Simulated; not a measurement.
Run on BN (F-43m, 2 atoms in the cell): relaxation of cell and atoms.

Method of the run: PBE (plane waves, PAW).

The change in words: atoms on their sites; relax: default → cell and atoms. Reference geometry:
```
BN
1.0
    0.00000     1.79846     1.79846
    1.79846     0.00000     1.79846
    1.79846     1.79846     0.00000
B N
1 1
Direct
  0.00803   0.00803   0.00803
  0.25000   0.25000   0.25000
```

Reference input (self-consistent single point, DFT, PBE, plane waves, default PAW files): basis.ecutwfc = 420 eV; kpoints.mp_grid.grid = 12 12 12; hamiltonian.xc = pbe; hamiltonian.pseudopotentials = {kind: paw} (the program's default PAW files); scf.occupations.method = fermi_dirac; scf.occupations.width = 0.02 eV. This run's input differs from it in these lines:

```diff
@@ -7,3 +7,3 @@
   atoms:
-    - { symbol: B, position: [0.00802600, 0.00802600, 0.00802600] }
+    - { symbol: B, position: [0.00000000, 0.00000000, 0.00000000] }
     - { symbol: N, position: [0.25000000, 0.25000000, 0.25000000] }
@@ -22,2 +22,4 @@
     width: 0.02
+relax:
+  cell: {}
 output:
```

Log, with long lists cut:

```
   [... SCF lines of the steps left out ...]
relax step   1: F+E_penalty+E_count = -542.26831845 eV  Δ(F+E_penalty+E_count) = +0.000e0 eV  max|allowed force component| = 3.978e-16 eV/Å  Δτ_max = 0.0000 Å  P = +8.936 GPa  Ω = 11.634 Å³  (6 SCF iters, dr2 threshold 1.00e-7 eV, accepted)
relax step   2: F+E_penalty+E_count = -542.27324821 eV  Δ(F+E_penalty+E_count) = -4.930e-3 eV  max|allowed force component| = 1.555e-16 eV/Å  Δτ_max = 0.0000 Å  P = +3.661 GPa  Ω = 11.786 Å³  energy of the carried Pulay correction = -1.016e-3 eV  (4 [...]
   [... lines left out ...]
relax step   6: F+E_penalty+E_count = -542.27568959 eV  Δ(F+E_penalty+E_count) = +4.920e-5 eV  max|allowed force component| = 9.541e-17 eV/Å  Δτ_max = 0.0000 Å  P = +0.007 GPa  Ω = 11.905 Å³  energy of the carried Pulay correction = -5.654e-5 eV  (3 [...]
relax step   7: F+E_penalty+E_count = -542.27568960 eV  Δ(F+E_penalty+E_count) = -8.881e-9 eV  max|allowed force component| = 6.650e-17 eV/Å  Δτ_max = 0.0000 Å  P = +0.008 GPa  Ω = 11.905 Å³  stress off target by 7.58e-3 GPa  SCF on the basis [...]
basis re-selected at this cell: Δ(F+E_penalty+E_count) = -8.881e-9 eV, ΔP = +0.001 GPa vs the last step
the relaxation is at rest under the 24 symmetry operations that the run kept from its start: a minimum is not shown …
Stability not checked: this state was not tested for a lower state beside it, because too few of the mixer's solves of this state at the end of the SCF gave a …
Free energy (F): -542.275690 eV
Internal energy: -542.275690 eV  (E = F + TS)
   [... lines left out ...]
Fermi energy:    13.282951 eV
   [... lines left out ...]
  cell:  # Å, volume = 11.9051 Å³
    - [-6.688899628811578e-35, 1.812318927947419, 1.812318927947419]
    - [1.812318927947419, 1.891650762049327e-33, 1.812318927947419]
    - [1.812318927947419, 1.812318927947419, 1.2196985743684379e-33]
  atoms:
    - { symbol: B, position: [-5.33764798286265e-34, 4.177532224831896e-34, 5.1033938394141315e-34] }
    - { symbol: N, position: [0.24999999999999997, 0.24999999999999997, 0.24999999999999997] }
```

The run converged. 

Summary of the result:
Free energy E − TS (on the zero of these files): -542.2757 eV
Top of the valence band (on the code's own zero): 11.05 eV
Gap on the k-point mesh: 4.46 eV
Pressure: 0.01 GPa
Final cell: a = 2.5630 Å, b = 2.5630 Å, c = 2.5630 Å, α = 60.00°, β = 60.00°, γ = 60.00°
Final volume per atom: 5.95 Å³
Relaxation steps: 7

The starting cell has typed, rounded lattice constants, without a prior relaxation at this level. Its lattice was rescaled by up to half a per cent. The relaxation keeps the symmetry of its start, so its end need not be a minimum. The program's pressure includes its estimate of the finite-basis (Pulay) stress. Without the estimate this run gives -1.07 GPa.

Keys are those of the program.
